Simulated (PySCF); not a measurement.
Gas-phase reaction: Si₂O(OH)₆ + 4 SiH₂ = 2 (H₂SiO)₃ + H₂O

Computed with PySCF (xtb for GFN2) and rigid-rotor harmonic-oscillator thermochemistry at 1 bar. † marks an energy on the PBE0/def2-TZVP geometry and frequencies; other levels use their own. CCSD(T) freezes the core. 6-31G* has spherical d functions here. All species are closed-shell singlets. B3LYP is the form with VWN-RPA correlation. No R ln 2 is added for the mirror-image form of Si₂O(OH)₆. Si₂O(OH)₆, (H₂SiO)₃: computed as isolated molecules; such fragments, hydroxides, amides, oligomers or adducts are transient or little studied in the gas. CCSD(T) isn't extrapolated to the basis-set limit. The harmonic model lacks anharmonicity and excited electronic states, which grow with temperature; levels with a mode under 35 cm⁻¹ are left out. Internal rotation in Si₂O(OH)₆ is treated as a harmonic vibration of one conformer, which makes the entropy rough. Soft modes under 120 cm⁻¹ make the harmonic entropy rough for (H₂SiO)₃.

ΔH° and ΔS° at 298 K: B3LYP/6-31G* -1173 kJ, -369 J/K; B3LYP/def2-TZVP† -1209 kJ, -390 J/K; BLYP/def2-TZVP† -1150 kJ, -390 J/K; CCSD(T)/def2-SVP† -1142 kJ, -390 J/K; GFN2-xTB -1534 kJ, -393 J/K; M06-2X/def2-TZVP† -1258 kJ, -390 J/K.

Problem. With the heat capacities included, give log10 K (1 bar) at 500, 600, 800, 1200, 1600 K from B3LYP/6-31G*, B3LYP/def2-TZVP†, BLYP/def2-TZVP†, CCSD(T)/def2-SVP†, GFN2-xTB, M06-2X/def2-TZVP†.

Solution. 
```json
[
 {"T (K)": "500", "B3LYP/6-31G*": "103.1", "B3LYP/def2-TZVP†": "105.7", "BLYP/def2-TZVP†": "99.5", "CCSD(T)/def2-SVP†": "98.7", "GFN2-xTB": "139.7", "M06-2X/def2-TZVP†": "110.8"},
 {"T (K)": "600", "B3LYP/6-31G*": "82.5", "B3LYP/def2-TZVP†": "84.5", "BLYP/def2-TZVP†": "79.4", "CCSD(T)/def2-SVP†": "78.7", "GFN2-xTB": "112.9", "M06-2X/def2-TZVP†": "88.7"},
 {"T (K)": "800", "B3LYP/6-31G*": "56.8", "B3LYP/def2-TZVP†": "58.0", "BLYP/def2-TZVP†": "54.2", "CCSD(T)/def2-SVP†": "53.7", "GFN2-xTB": "79.5", "M06-2X/def2-TZVP†": "61.2"},
 {"T (K)": "1200", "B3LYP/6-31G*": "31.3", "B3LYP/def2-TZVP†": "31.7", "BLYP/def2-TZVP†": "29.1", "CCSD(T)/def2-SVP†": "28.7", "GFN2-xTB": "46.2", "M06-2X/def2-TZVP†": "33.8"},
 {"T (K)": "1600", "B3LYP/6-31G*": "18.6", "B3LYP/def2-TZVP†": "18.6", "BLYP/def2-TZVP†": "16.7", "CCSD(T)/def2-SVP†": "16.4", "GFN2-xTB": "29.7", "M06-2X/def2-TZVP†": "20.2"}
]
```
